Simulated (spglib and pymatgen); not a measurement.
## PPb$_{2}$IO$_{4}$: one structure

Space group P2₁/c (No. 14); a = 9.1428 Å, b = 8.7917 Å, c = 8.6119 Å, α = 90.00°, β = 111.40°, γ = 90.00°

```json
[
 {"atom": "P", "site": "4e", "symmetry": "1", "x": "0.0400", "y": "0.4503", "z": "0.2316"},
 {"atom": "Pb", "site": "4e", "symmetry": "1", "x": "0.1539", "y": "0.7980", "z": "0.0457"},
 {"atom": "Pb", "site": "4e", "symmetry": "1", "x": "0.2691", "y": "0.1751", "z": "0.4743"},
 {"atom": "I", "site": "4e", "symmetry": "1", "x": "0.5010", "y": "0.0629", "z": "0.2473"},
 {"atom": "O", "site": "4e", "symmetry": "1", "x": "0.1407", "y": "0.9360", "z": "0.3588"},
 {"atom": "O", "site": "4e", "symmetry": "1", "x": "0.0898", "y": "0.6154", "z": "0.2267"},
 {"atom": "O", "site": "4e", "symmetry": "1", "x": "0.1155", "y": "0.3350", "z": "0.1482"},
 {"atom": "O", "site": "4e", "symmetry": "1", "x": "0.0836", "y": "0.4037", "z": "0.4164"}
]
```

Primitive lattice vectors (Å):
```
 9.1428   0.0000   0.0000
 0.0000   8.7917   0.0000
-3.1420   0.0000   8.0183
```

Give the reciprocal lattice vectors (with 2π) and the volume of the Brillouin zone.

rows in 1/Å:
```
0.6872  0.0000  0.2693
0.0000  0.7147  0.0000
0.0000  0.0000  0.7836
```

Zone volume 0.3849 Å⁻³.

Reduce the Γ-centred 6×6×6 Monkhorst–Pack mesh by symmetry and time reversal: how many points are left?

80 of 216.

Coordinates from mp-1200124 of the Materials Project (computed, not measured). By spglib and pymatgen, symprec 0.01 Å.
